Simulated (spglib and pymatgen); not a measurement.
Er2Ga8Co: one structure

Space group P4/mmm (No. 123); a = 4.1704 Å, b = 4.1704 Å, c = 10.9669 Å, α = 90.00°, β = 90.00°, γ = 90.00°

```
atom  site  symmetry       x       y       z
----  ----  --------  ------  ------  ------
Er      2h       4mm  0.5000  0.5000  0.3057
Ga      4i      2mm.  0.0000  0.5000  0.1159
Ga      2g       4mm  0.0000  0.0000  0.3050
Ga      2e      mmm.  0.0000  0.5000  0.5000
Co      1c     4/mmm  0.5000  0.5000  0.0000
```

Q: Which lines does a powder of this crystal give with Ag Kα radiation (λ = 0.560885 Å)?

A: Simulated powder pattern, Ag Kα, λ = 0.560885 Å (kinematic, ideal powder, no thermal factors, no anomalous dispersion; the 30 strongest lines at most, above 1 %, up to 2θ = 30°):

```
2θ (°)  d (Å)  I/Imax (%)       hkl
------  -----  ----------  --------
5.86    5.483         4.6     (002)
7.71    4.170          21     (100)
8.80    3.656         3.3     (003)
9.69    3.319         2.5     (102)
11.30   2.848         8.4     (111)
11.71   2.749          13     (103)
12.40   2.597          52     (112)
14.04   2.295         100     (113)
14.69   2.193          23     (005)
15.46   2.085          59     (200)
16.06   2.008         8.9     (114)
17.30   1.865         5.8     (210)
17.65   1.828         2.6     (006)
17.81   1.811         2.3     (203)
19.44   1.661         6.8     (213)
20.80   1.554         3.4     (116)
21.39   1.511          32     (205)
21.93   1.474          21     (220)
23.39   1.384         6.1     (117)
23.55   1.375         4.4     (206)
24.73   1.309         2.0     (311)
25.27   1.282          14     (312)
25.88   1.253         3.0     (207)
26.08   1.243          17     (118)
26.13   1.241          32     (313)
26.50   1.224          16     (225)
27.30   1.188         3.4     (314)
28.29   1.148         2.4     (226)
29.46   1.103         1.9     (323)
29.63   1.097         2.8  (0 0 10)
```

Coordinates from mp-985468 of the Materials Project (computed, not measured). (spglib and pymatgen; tolerance 0.01 Å.)
